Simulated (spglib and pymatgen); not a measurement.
**Sn(SeO$_{3}$)$_{2}$: one structure**

Space group P2₁/c (No. 14); a = 4.7977 Å, b = 8.5889 Å, c = 6.9877 Å, α = γ = 90.00°, β = 110.78°

| atom | site | symmetry | x | y | z |
|---|---|---|---|---|---|
| Sn | 2b | -1 | 0.5000 | 0.5000 | 0.5000 |
| Se | 4e | 1 | 0.1342 | 0.1504 | 0.3146 |
| O | 4e | 1 | 0.4136 | 0.0617 | 0.2591 |
| O | 4e | 1 | 0.2227 | 0.3426 | 0.3027 |
| O | 4e | 1 | 0.8478 | 0.1551 | 0.0810 |

Question: List the spots of the zero-order Laue zone for the beam along [112].

Answer: one of each Friedel pair, out to 0.83 1/Å (kinematic intensities, thin crystal, no double diffraction; above 0.5 % of the strongest):

```csv
hkl,g (1/Å),d (Å),I (%)
1 1 -1,0.250,4.001,21
1 -1 0,0.252,3.976,60
0 2 -1,0.279,3.589,100
1 3 -2,0.466,2.147,5.2
1 -3 1,0.468,2.135,13
2 2 -2,0.500,2.000,33
2 -2 0,0.503,1.988,47
0 4 -2,0.557,1.794,62
3 1 -2,0.640,1.563,10
2 4 -3,0.694,1.441,6.8
2 -4 1,0.698,1.432,4.8
1 5 -3,0.726,1.378,8.4
1 -5 2,0.729,1.373,26
3 3 -3,0.750,1.334,0.6
3 -3 0,0.755,1.325,3.4
4 0 -2,0.834,1.199,45
```

Structure: Materials Project mp-555682, relaxed with DFT. By spglib and pymatgen, symprec 0.01 Å.
